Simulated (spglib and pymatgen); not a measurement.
**NaGa(SeO3)2 in Pnma**

Space group Pnma (No. 62); a = 12.694 Å, b = 5.403 Å, c = 7.964 Å, α = β = γ = 90.00°

```tsv
atom	site	symmetry	x	y	z
Na	4c	.m.	0.3853	0.2500	0.4894
Ga	4c	.m.	0.1016	0.2500	0.2995
Se	4c	.m.	0.0665	0.2500	0.7104
Se	4c	.m.	0.2942	0.2500	0.0098
O	4c	.m.	0.0199	0.2500	0.5080
O	8d	1	0.0020	0.5051	0.2006
O	4c	.m.	0.1619	0.2500	0.0662
O	8d	1	0.2116	0.5004	0.3728
```

Q: List all atoms of the conventional cell.

A: 40 atoms, in fractional coordinates:

| atom | x | y | z |
|---|---|---|---|
| Na | 0.1147 | 0.7500 | 0.9894 |
| Na | 0.3853 | 0.2500 | 0.4894 |
| Na | 0.6147 | 0.7500 | 0.5106 |
| Na | 0.8853 | 0.2500 | 0.0106 |
| Ga | 0.1016 | 0.2500 | 0.2995 |
| Ga | 0.3984 | 0.7500 | 0.7995 |
| Ga | 0.6016 | 0.2500 | 0.2005 |
| Ga | 0.8984 | 0.7500 | 0.7005 |
| Se | 0.0665 | 0.2500 | 0.7104 |
| Se | 0.4335 | 0.7500 | 0.2104 |
| Se | 0.5665 | 0.2500 | 0.7896 |
| Se | 0.9335 | 0.7500 | 0.2896 |
| Se | 0.2058 | 0.7500 | 0.5098 |
| Se | 0.2942 | 0.2500 | 0.0098 |
| Se | 0.7058 | 0.7500 | 0.9902 |
| Se | 0.7942 | 0.2500 | 0.4902 |
| O | 0.0199 | 0.2500 | 0.5080 |
| O | 0.4801 | 0.7500 | 0.0080 |
| O | 0.5199 | 0.2500 | 0.9920 |
| O | 0.9801 | 0.7500 | 0.4920 |
| O | 0.0020 | 0.5051 | 0.2006 |
| O | 0.0020 | 0.9949 | 0.2006 |
| O | 0.4980 | 0.0051 | 0.7006 |
| O | 0.4980 | 0.4949 | 0.7006 |
| O | 0.5020 | 0.5051 | 0.2994 |
| O | 0.5020 | 0.9949 | 0.2994 |
| O | 0.9980 | 0.0051 | 0.7994 |
| O | 0.9980 | 0.4949 | 0.7994 |
| O | 0.1619 | 0.2500 | 0.0662 |
| O | 0.3381 | 0.7500 | 0.5662 |
| O | 0.6619 | 0.2500 | 0.4338 |
| O | 0.8381 | 0.7500 | 0.9338 |
| O | 0.2116 | 0.5004 | 0.3728 |
| O | 0.2116 | 0.9996 | 0.3728 |
| O | 0.2884 | 0.0004 | 0.8728 |
| O | 0.2884 | 0.4996 | 0.8728 |
| O | 0.7116 | 0.5004 | 0.1272 |
| O | 0.7116 | 0.9996 | 0.1272 |
| O | 0.7884 | 0.0004 | 0.6272 |
| O | 0.7884 | 0.4996 | 0.6272 |

Structure: Materials Project mp-1202879, relaxed with DFT. By spglib and pymatgen, symprec 0.01 Å.
